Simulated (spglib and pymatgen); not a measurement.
This cell was written in a non-standard basis with a shifted origin.

```xyz
4
Lattice="0.0000 0.0000 10.4831 -2.6395 -2.6395 5.2416 5.2791 0.0000 0.0000" Properties=species:S:1:pos:R:3 pbc="T T T"
La    -0.8965    -2.3727    13.3868
La    -0.8965    -2.3727     8.1453
La     1.7430    -2.3727    10.7661
Sm     1.7430    -2.3727     5.5245
```

Question: Find the space group, the conventional cell and the occupied Wyckoff positions.

Answer: Tetragonal, point group 4/mmm, Pearson symbol tI8; the primitive cell holds 4 atoms. Sites, in one of the equivalent choices of origin:

Space group I4/mmm (No. 139); a = b = 5.2791 Å, c = 10.4831 Å, α = β = γ = 90.00°

| atom | site | symmetry | x | y | z |
|---|---|---|---|---|---|
| La | 4d | -4m2 | 0.0000 | 0.5000 | 0.2500 |
| La | 2b | 4/mmm | 0.0000 | 0.0000 | 0.5000 |
| Sm | 2a | 4/mmm | 0.0000 | 0.0000 | 0.0000 |

Coordinates from mp-1185147 of the Materials Project (computed, not measured). Analysis: spglib and pymatgen, 0.01 Å.
